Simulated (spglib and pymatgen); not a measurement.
**MnFeSn₄ in I422**

Space group I422 (No. 97); a = b = 6.704 Å, c = 5.376 Å, α = β = γ = 90.00°

```json
[
 {"atom": "Mn", "site": "2b", "symmetry": "422", "x": "0.0000", "y": "0.0000", "z": "0.5000"},
 {"atom": "Fe", "site": "2a", "symmetry": "422", "x": "0.0000", "y": "0.0000", "z": "0.0000"},
 {"atom": "Sn", "site": "8j", "symmetry": "..2", "x": "0.3370", "y": "0.1630", "z": "0.2500"}
]
```

Problem. What layers does a cut along (100) meet, and what is the surface unit cell?

Solution. Surface mesh 5.376 Å × 6.704 Å, angle 90.0°, area 36.04 Å². The stacking repeats (up to a lateral shift) every 3.352 Å. Layers (atoms within 0.1 Å grouped), per mesh:

```
layer  height (Å)  atoms  gap to next (Å)
-----  ----------  -----  ---------------
1            0.00    Sn2             1.09
2            1.09  Fe Mn             1.09
3            2.19    Sn2             1.17
```

The structure is the DFT-relaxed one (GGA, GGA+U or r2SCAN) of Materials Project entry mp-1221751. (spglib and pymatgen; tolerance 0.01 Å.)
